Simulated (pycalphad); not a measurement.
All values are pycalphad results on the COST 507 light-alloy database (1999) (1 atm), not direct measurements. These are 1990s assessments: newer ones move some temperatures and phases. Amounts are mole fractions of atoms. Kinetics are ignored, which matters at the lower temperatures.

Problem. Give the equilibrium state of Zn-19.4Cu (at.%) at 52 °C.

Solution. HCP_A3, fraction 0.992, with 19.3 Cu at.%; CUZN_GAMMA, fraction 0.008, with 36.0 Cu at.%.

Problem. Give the equilibrium state of Zn-19.4Cu (at.%) at 577 °C.

Solution. HCP_A3, fraction 0.993, with 19.5 Cu at.%; LIQUID, fraction 0.007, with 9.7 Cu at.%.

Database names, with the compositions (at.%) that they take in these runs: CUZN_GAMMA: Zn 64 Cu 36. HCP_A3 is hcp. In Cu-Zn the hcp model also describes the ε phase near CuZn₄.
